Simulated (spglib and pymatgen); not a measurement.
ReHg2O5 structure problem

```cif
data_Hg8O20Re4
_chemical_formula_sum 'Re4 Hg8 O20'
_space_group_name_H-M_alt 'P-1'
_space_group_IT_number 2
_space_group_name_Hall '-P 1'
_cell_length_a 7.95093
_cell_length_b 9.06828
_cell_length_c 9.10409
_cell_angle_alpha 114.254
_cell_angle_beta 90.454
_cell_angle_gamma 102.058
loop_
_space_group_symop_operation_xyz
  'x, y, z'
  '-x, -y, -z'
loop_
_atom_site_label
_atom_site_type_symbol
_atom_site_symmetry_multiplicity
_atom_site_Wyckoff_symbol
_atom_site_fract_x
_atom_site_fract_y
_atom_site_fract_z
_atom_site_occupancy
Re1 Re 2 i 0.09500 0.53960 0.24420 1
Re2 Re 2 i 0.27980 0.00130 0.64780 1
Hg1 Hg 2 i 0.37330 0.42780 0.60910 1
Hg2 Hg 2 i 0.30540 0.19180 0.32340 1
Hg3 Hg 2 i 0.65700 0.19270 0.03340 1
Hg4 Hg 1 a 0.00000 0.00000 0.00000 1
Hg5 Hg 1 e 0.50000 0.50000 0.00000 1
O1 O 2 i 0.20350 0.58510 0.09560 1
O2 O 2 i 0.53450 0.38210 0.14770 1
O3 O 2 i 0.93440 0.04550 0.31490 1
O4 O 2 i 0.25210 0.01950 0.07070 1
O5 O 2 i 0.99550 0.32690 0.16450 1
O6 O 2 i 0.36590 0.21520 0.75200 1
O7 O 2 i 0.70730 0.05620 0.55830 1
O8 O 2 i 0.06240 0.34740 0.69260 1
O9 O 2 i 0.24140 0.58580 0.40840 1
O10 O 2 i 0.60150 0.10110 0.27850 1
```

Question: Which lines does a powder of this crystal give with neutron radiation (λ = 1.5401 Å)?

Answer: Simulated powder pattern, neutron, λ = 1.5401 Å (kinematic, ideal powder, no thermal factors, coherent scattering alone; the 30 strongest lines at most, above 1 %, up to 2θ = 90°):

```
2θ (°)  d (Å)  I/Imax (%)                hkl
------  -----  ----------  -----------------
22.08   4.020          62              (020)
22.89   3.881         100           (1 1 -2)
23.06   3.852          41           (2 -1 0)
23.57   3.770          76              (111)
24.35   3.652          92           (-2 0 1)
24.51   3.629          45           (2 -1 1)
24.85   3.579          80           (1 -2 2)
27.12   3.284          44           (2 1 -1)
27.44   3.247          54           (1 2 -2)
28.47   3.132          43              (021)
32.29   2.769          60              (112)
32.50   2.751          76              (003)
32.54   2.749          53           (-2 2 1)
34.77   2.577          60              (300)
35.11   2.553          40           (2 2 -2)
35.33   2.537          40           (-3 0 1)
35.52   2.525          49           (0 -3 3)
37.96   2.368          57              (130)
38.82   2.317          72           (1 3 -3)
42.81   2.110          52           (3 -3 2)
45.55   1.989          44           (3 1 -3)
46.41   1.954          65           (-1 3 2)
50.97   1.790          44     (303)+(2 -4 4)
51.38   1.776          51  (1 2 -5)+(4 -3 0)
51.64   1.768          57  (1 -2 5)+(4 1 -2)
53.88   1.700          40           (-3 2 3)
56.57   1.625          79  (2 -5 0)+(4 -4 2)
74.00   1.280          41           (0 -4 7)
74.36   1.274          49           (-5 1 4)
89.25   1.096          39     (207)+(-7 0 2)
```

The structure is the DFT-relaxed one (GGA, GGA+U or r2SCAN) of Materials Project entry mp-667291. Worked out with spglib and pymatgen to 0.01 Å.
